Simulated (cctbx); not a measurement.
# What is wrong with this refinement?

Cell a = 16.4120 Å, b = 8.3230 Å, c = 4.1140 Å, α = 90.00°, β = 103.54°, γ = 90.00°; space group C2/m (no. 12).

The data are simulated with cctbx, not measured: Mo Kα, λ = 0.71073 Å, to d = 0.75 Å, 80 % of the full sphere, strongest reflection 5000 counts, noise from counting, a 3 % proportional error and a noise floor of 15 counts (s.d.); no absorption.

An isotropic refinement with weights 1/σ² prints:

```text
Rint 0.063, 723 unique reflections to 0.75 A
cycle     R1     wR2    GooF  max shift (A)
   1  0.0712  0.1467   2.354   0.27082
  12  0.0297  0.0580   0.930   0.00300
final R1 0.0297 wR2 0.0580 GooF 0.930  parameters 23  data/parameter 31.4
atom        x        y        z      Ueq    occ   su(xyz)  su(Uiso or U11)
Pt1    0.85137  0.24541  0.86400   0.0068  1.000  0.00014  0.0001
Tm1    0.00000  0.26383  0.50000   0.0084  1.000  0.00013  0.0002
Tm2    0.79907  0.50000  0.29973   0.0087  1.000  0.00027  0.0002
Si1    0.57237  0.00000  0.06928   0.0151  1.000  0.00190  0.0014
Si2    0.57550  0.50000  0.07735   0.0135  1.000  0.00186  0.0014
Si3    0.79982  0.14637  0.29658   0.0124  1.000  0.00128  0.0009
Si4    0.88912  0.61871  0.76038   1.0000  1.000  0.04275  0.1521
difference map: max 6.21 min -5.03 rms 1.30
Q1    0.0291  0.0000  0.5199    4    6.57  2.13 A from Si2
Q2    0.0951  0.1899  0.3058    8    5.03  1.33 A from Pt1
Q3    0.2444  0.0000  0.1532    4    4.99  0.96 A from Tm2
Q4    0.0000  0.5000  0.5000    2    4.83  1.97 A from Tm1
Q5    0.2122  0.0000  0.3366    4    4.75  1.47 A from Tm2
Q6    0.1122  0.5000  0.5930    4    4.46  1.42 A from Tm2
```

**Question.** Can this result stand? If not, what is the likely fault?

Mend it. The fault: spurious atom: Si4. Against the right model at the same level, R1 goes from 0.0300 to 0.0297 and GooF from 0.94 to 0.93 and Si4 takes U = the program's ceiling. A site with no density behind it hides by a very large U or drifts. The fit had not settled when the cycles ran out.

The compound is TmSi2Pt. The right model at the same level gives:

```text
Rint 0.063, 723 unique reflections to 0.75 A
cycle     R1     wR2    GooF  max shift (A)
   1  0.1488  0.2874   4.598   0.06691
   2  0.0300  0.0584   0.935   0.00002
final R1 0.0300 wR2 0.0584 GooF 0.935  parameters 19  data/parameter 38.1
atom        x        y        z      Ueq    occ   su(xyz)  su(Uiso or U11)
Pt1    0.85137  0.24543  0.86399   0.0068  1.000  0.00014  0.0001
Tm1    0.00000  0.26383  0.50000   0.0084  1.000  0.00013  0.0002
Tm2    0.79908  0.50000  0.29974   0.0087  1.000  0.00027  0.0002
Si1    0.57246  0.00000  0.06975   0.0150  1.000  0.00190  0.0015
Si2    0.57549  0.50000  0.07735   0.0135  1.000  0.00188  0.0014
Si3    0.79983  0.14633  0.29633   0.0124  1.000  0.00129  0.0009
difference map: max 6.03 min -5.21 rms 1.30
Q1    0.0291  0.0000  0.5200    4    6.38  2.13 A from Si2
Q2    0.0953  0.1904  0.3057    8    5.05  1.32 A from Pt1
Q3    0.0000  0.5000  0.5000    2    4.84  1.97 A from Tm1
Q4    0.2444  0.0000  0.1533    4    4.81  0.96 A from Tm2
Q5    0.1122  0.5000  0.5918    4    4.67  1.42 A from Tm2
Q6    0.2122  0.0000  0.3366    4    4.57  1.47 A from Tm2
```

The model was made for the exercise: a known structure type with other elements put in, its volume estimated, not relaxed; displacement parameters are assumed.

Measured cost of the runs behind these results (cctbx, TmSi2Pt), all on 1 thread of Arm Neoverse V2, shared host:

| run | wall time |
| --- | --- |
| refinement | 0.38 s |
| refinement (altered settings) | 0.9 s |

[Middle refinement cycles are left out of these outputs.]

[Logs are printed without paths, hosts, clocks, repeated set-up lines and the standing remarks that a program may print on its own settings, such as how far it seeks lower states.]
